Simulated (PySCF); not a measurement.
C₃H₇FOSi, SMILES O=C[C@H](F)[SiH2]C.

Geometry optimised at PBE-D3(BJ)/def2-SVP. The structure was generated by enumeration; whether it is a known compound was not checked. One conformer was computed; it need not be the lowest.

Method: SMD-B3LYP/def2-SVP run with PySCF.

Solvation free energies are E(SMD) − E(gas) at the gas-phase geometry, for 1 M in both phases. In vacuum the dipole moment is 2.22 D.

Question: Estimate the solvation free energies in water, chlorobenzene, methanol. (An estimate is asked for; the answer gives what the named calculation found.)

Answer: 
| solvent | ΔG(solv) (kcal/mol) | its non-electrostatic (CDS) part | dipole (D) |
|---|---|---|---|
| water | -1.3 | 5.6 | 2.91 |
| chlorobenzene | -4.2 | -0.5 | 2.54 |
| methanol | -4.3 | 2.5 | 2.89 |
